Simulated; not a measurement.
Subject: the strain energy of BeTe, cell A over cell B. The value is E(A) − E(B), in meV per atom.

A: BeTe (wurtzite, P6₃mc), 4 atoms in the cell, strained: lattice held at the given values; this is a cell whose start was taken from, or built on, an entry of a structure database, and that this text hasn't matched to a measured one, k-point mesh 8×8×5 on the run's own vectors.
```
BeTe
1.0
    4.15651     0.00000     0.00000
   -2.07825     3.59964     0.00000
    0.00000     0.00000     6.45503
Be Te
2 2
Cartesian
  2.07825   1.19988   3.21208
  0.00000   2.39976  -0.01544
  2.07825   1.19988   5.66359
  0.00000   2.39976   2.43608
```

B: BeTe (wurtzite, P6₃mc), 4 atoms in the cell, strained: lattice held at the given values; this is a cell whose start was taken from, or built on, an entry of a structure database, and that this text hasn't matched to a measured one, k-point mesh 9×9×5 on the run's own vectors.
```
CELL_PARAMETERS angstrom
      3.99664     0.00000     0.00000
     -1.99832     3.46119     0.00000
      0.00000     0.00000     6.58677
ATOMIC_POSITIONS crystal
  Be 0.66667 0.33333 0.50064
  Be 0.33333 0.66667 0.00064
  Te 0.66667 0.33333 0.87436
  Te 0.33333 0.66667 0.37436
```

Plane-wave PAW calculations with the program, its default PAW set, cutoff 420 eV, 500 eV for r2SCAN. The structures are at rest with PBE, within the held lattices; other levels are single points on them. HSE06 runs on coarser k-point meshes, mended by the PBE difference between the two meshes. Neutral cells; Fermi-Dirac smearing of at most 0.05 eV in the solids, energies taken to zero width. The lattices are those relaxed with PBE or held as stated, so at other levels the solids can be strained, which adds to the spread. A dispersion term (D3(BJ), or D4 for r2SCAN) was computed beside these levels and is taken off wherever the name lacks it. The PAW files were made for PBE and serve at the other functionals too. Space groups of crystals are read within 0.01 Å. Nuclei at rest; no vibrational terms. The runs are scalar-relativistic, without spin-orbit coupling.

**Question.** What is the computed value (PBE)?

**Answer.** 32 meV/atom for A less B, so BeTe (wurtzite, P6₃mc) (B) lies lower.

**Question.** What do the other levels give, and how wide is the spread?

**Answer.** 
```csv
Functional,value (meV/atom),less PBE
r2SCAN,35,3
HSE06,41,9
```

The levels shown span 9 meV/atom, from PBE (32) to HSE06 (41).
